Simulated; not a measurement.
Input file for Sn(H)(Me)(NH2)2 (CH₈N₂Sn), SMILES [CH3][SnH]([NH2])[NH2], PBE/def2-SVPD. The structure is a stationary point at B3LYP-D3(BJ)/def2-SVP. The structure was generated by enumeration; whether it is a known compound was not checked. The def2 effective core potentials stand for the cores of Sn; spin–orbit coupling is left out. One conformer was computed; it need not be the lowest.

Input for the program:
```yaml
crystal:
  periodic: [false, false, false]
  atoms:
    - {symbol: Sn, position_ang: [-0.01210087, -0.10508211, -0.21257650]}
    - {symbol: C, position_ang: [1.87974976, -0.29752851, 0.80235188]}
    - {symbol: N, position_ang: [-1.41093808, -1.05733560, 0.97644885]}
    - {symbol: N, position_ang: [-0.28922288, 1.91371590, -0.56258390]}
    - {symbol: H, position_ang: [-0.11452833, -0.86299426, -1.75251483]}
    - {symbol: H, position_ang: [1.94561948, -1.28819874, 1.27340646]}
    - {symbol: H, position_ang: [1.96997603, 0.47945493, 1.57542709]}
    - {symbol: H, position_ang: [2.70097290, -0.17851045, 0.08176831]}
    - {symbol: H, position_ang: [-2.35766526, -1.02045537, 0.59589308]}
    - {symbol: H, position_ang: [-1.45792046, -0.67703431, 1.92302258]}
    - {symbol: H, position_ang: [-1.14850116, 2.12243572, -1.07285219]}
    - {symbol: H, position_ang: [-0.31028189, 2.46991725, 0.29350841]}
basis:
  gaussian:
    orbitals: def2-SVPD
hamiltonian:
  xc: {name: PBE}
```

It prints:

```
WARN dft: RAYON_NUM_THREADS=1 ignored (pool sized by the plan → 1); use --threads N
Functional definition: PBE
integrals: 0.09 GiB planned
1384 factors; their error is unknown
mean field: 0.59 GiB planned
mean field evaluation 1: about -9948.8617 eV, gradient 1.0e2 eV
mean field evaluation 2: about -9851.3247 eV, gradient 1.9e2 eV
mean field evaluation 4: about -9969.4213 eV, gradient 2.3e1 eV
mean field evaluation 8: about -9970.8009 eV, gradient 2.3e-1 eV
mean field evaluation 16: about -9970.7545 eV, gradient 3.0e-4 eV
mean field -9970.75451262 eV, -366.4184699188 hartree, gradient 2.3e-5 eV, S^2 0.000000; 0 other end points of the search recorded, 0 dependent functions left out
reference -9970.75456796 eV, -366.4184719525 hartree; 25, 25 occupied and 131, 131 virtual orbitals, 1384 factors
Total energy: -9970.75456796 eV, -366.4184719525 hartree
```

The run converged.

Cost: around 3 core-seconds (rough).
